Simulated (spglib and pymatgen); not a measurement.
```cif
data_Cu20In4Pr4
_chemical_formula_sum 'Pr4 In4 Cu20'
_space_group_name_H-M_alt 'Pnma'
_space_group_IT_number 62
_space_group_name_Hall '-P 2ac 2n'
_cell_length_a 8.30849
_cell_length_b 5.06940
_cell_length_c 10.53408
_cell_angle_alpha 90.000
_cell_angle_beta 90.000
_cell_angle_gamma 90.000
loop_
_atom_site_label
_atom_site_type_symbol
_atom_site_symmetry_multiplicity
_atom_site_Wyckoff_symbol
_atom_site_fract_x
_atom_site_fract_y
_atom_site_fract_z
_atom_site_occupancy
Pr1 Pr 4 c 0.24362 0.75000 0.05837 1
In1 In 4 c 0.14026 0.25000 0.86057 1
Cu1 Cu 4 c 0.31839 0.25000 0.24473 1
Cu2 Cu 8 d 0.06737 0.00076 0.31296 1
Cu3 Cu 4 c 0.06085 0.25000 0.10876 1
Cu4 Cu 4 c 0.41672 0.25000 0.01540 1
```

Task: How many optical modes are there at Γ, of which symmetry, and which show in IR and Raman spectra?

Result: Point group mmm, 28 atoms in the primitive cell, 84 modes. Γ = 13Ag + 8B1g + 13B2g + 8B3g + 8Au + 13B1u + 8B2u + 13B3u. Acoustic: B1u + B2u + B3u. IR active: 12B1u + 7B2u + 12B3u. Raman active: 13Ag + 8B1g + 13B2g + 8B3g. Silent: 8Au. (Labels as in phonopy's character tables, standard setting.)

Task: Which tensor components does the point group allow?

Result: 
| Property | Value |
|---|---|
| Point group | mmm |
| Centre of inversion | yes |
| Chiral (Sohncke) group | no |
| Spontaneous polarisation | forbidden |
| Dielectric tensor | 3 independent; non-zero ε11, ε22, ε33 |
| Piezoelectric tensor | all zero |
| Elastic tensor | 9 independent; non-zero C11, C12, C13, C22, C23, C33, C44, C55, C66 |

(Cartesian frame: a along x, b in the xy plane; Voigt indices.)

The structure is the DFT-relaxed one (GGA, GGA+U or r2SCAN) of Materials Project entry mp-1209796. By spglib and pymatgen, symprec 0.01 Å.
